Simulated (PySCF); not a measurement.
Gas-phase reaction: 6 CH₃I + 2 C₃H₆ (propylene) ⇌ 3 I₂ + 3 C₄H₁₀ (isobutane)

Energies from PySCF, thermal terms from the rigid-rotor harmonic-oscillator model, ideal gas at 1 bar. † marks an energy on the PBE0/def2-TZVP geometry and frequencies. MP2 freezes the core. All species are closed-shell singlets. B3LYP is the form with VWN-RPA correlation. I: scalar-relativistic def2 core potential, no spin-orbit coupling. MP2 isn't extrapolated to the basis-set limit; its ΔH°(298 K) is -392.5 kJ in def2-SVP and -303.9 kJ in def2-TZVPP. The harmonic model lacks anharmonicity and excited electronic states, which grow with temperature; levels with a mode under 35 cm⁻¹ are left out. Internal rotation in C₃H₆ (propylene), C₄H₁₀ (isobutane) is treated as a harmonic vibration of one conformer, which makes the entropy rough.

ΔH° and ΔS° at 298 K: B3LYP/def2-TZVP† -286 kJ, -391 J/K; BLYP/def2-TZVP† -245 kJ, -391 J/K; HF/def2-TZVP† -279 kJ, -391 J/K; M06-2X/def2-TZVP† -341 kJ, -391 J/K; MP2/def2-TZVPP† -304 kJ, -391 J/K.

Q: With the heat capacities included, give log10 K (1 bar) at 800, 1000, 1200, 2000, 2500 K from B3LYP/def2-TZVP†, BLYP/def2-TZVP†, HF/def2-TZVP†, M06-2X/def2-TZVP†, MP2/def2-TZVPP†.

A: 
```
T (K)  B3LYP/def2-TZVP†  BLYP/def2-TZVP†  HF/def2-TZVP†  M06-2X/def2-TZVP†  MP2/def2-TZVPP†
-----  ----------------  ---------------  -------------  -----------------  ---------------
800                -1.6             -4.3           -2.0                2.0             -0.4
1000               -5.2             -7.3           -5.6               -2.3             -4.3
1200               -7.5             -9.3           -7.8               -5.1             -6.8
2000              -11.9            -13.0          -12.1              -10.5            -11.4
2500              -13.1            -13.9          -13.2              -11.9            -12.7
```
